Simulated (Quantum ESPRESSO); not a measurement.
## Convergence study of the k-point mesh for RbH (Fm-3m, 2 atoms in the cell)

```xyz
2
Lattice="0.0000 2.9891 2.9891 2.9891 0.0000 2.9891 2.9891 2.9891 0.0000" Properties=species:S:1:pos:R:3 pbc="T T T"
Rb     2.9891     2.9891     2.9891
H      0.0000     0.0000     0.0000
```

Level of theory: LDA (PZ), GBRV 1.5 ultrasoft (LDA) pseudopotentials (plane waves; Quantum ESPRESSO 7.5).

Base settings: ecutwfc = 40 Ry; ecutrho = 200 Ry; occupations = fixed; potentials = {Rb: rb_lda_v1.uspp.F.UPF, H: h_lda_v1.4.uspp.F.UPF}; K_POINTS = automatic 7 7 7 0 0 0; nbnd = 11; conv_thr = 1e-11 Ry; mixing_beta = 0.4.

The second cell is the first with its lattice scaled by 0.98.

Only quantities that move along the ladder and can be compared are tabulated.

The count of work is k-points × plane waves × bands × iterations; it is no time. Core times come from one kind of shared machine, to one figure; runs under 30 s give none.

The starting cell comes from a database of computed structures (which also holds hypothetical and non-ambient phases and stackings), without a prior relaxation at this level. Its lattice was rescaled by up to half a per cent.

```tsv
K_POINTS	free energy less the last step's (meV/atom)	energy of the compressed cell less the first (meV/atom)	pressure (GPa)	gap on the mesh (eV)	count of work / last	core time / last (rough)
automatic 2 2 2 0 0 0	61.70	-2.61	-0.67	2.413	0.011	–
automatic 3 3 3 0 0 0	-7.08	-10.05	-1.34	3.815	0.014	–
automatic 4 4 4 0 0 0	0.81	-8.46	-1.20	2.513	0.036	–
automatic 5 5 5 0 0 0	-0.12	-8.68	-1.22	3.104	0.032	–
automatic 6 6 6 0 0 0	0.02	-8.64	-1.22	2.516	0.056	–
automatic 7 7 7 0 0 0	0.00	-8.65	-1.22	2.843	0.070	–
automatic 8 8 8 0 0 0	0.00	-8.64	-1.22	2.516	0.10	–
automatic 9 9 9 0 0 0	0.00	-8.64	-1.22	2.722	0.12	–
automatic 10 10 10 0 0 0	0.00	-8.64	-1.22	2.516	0.17	–
automatic 11 11 11 0 0 0	0.00	-8.64	-1.22	2.657	0.20	–
automatic 12 12 12 0 0 0	0.00	-8.64	-1.22	2.516	0.25	–
automatic 14 14 14 0 0 0	0.00	-8.64	-1.22	2.516	0.37	–
automatic 15 15 15 0 0 0	0.00	-8.64	-1.22	2.593	0.42	–
automatic 17 17 17 0 0 0	0.00	-8.64	-1.22	2.576	0.58	0.6
automatic 19 19 19 0 0 0	0.00	-8.64	-1.22	2.564	0.77	0.7
automatic 21 21 21 0 0 0	0.00	-8.64	-1.22	2.556	1.0	1
```

Coarsest K_POINTS that holds the energy of the compressed cell less the first within 0.2 meV/atom of the last step, with all finer ones: automatic 4 4 4 0 0 0, at 0.036 of the last step's count of work; the step before is off by 1.4 meV/atom.

Coarsest K_POINTS that holds the pressure within 0.5 GPa of the last step, with all finer ones: automatic 3 3 3 0 0 0, at 0.014 of the last step's count of work; the step before is off by 0.54 GPa.

The gap on the mesh jumps up and down from mesh to mesh; it is no smooth measure of convergence.
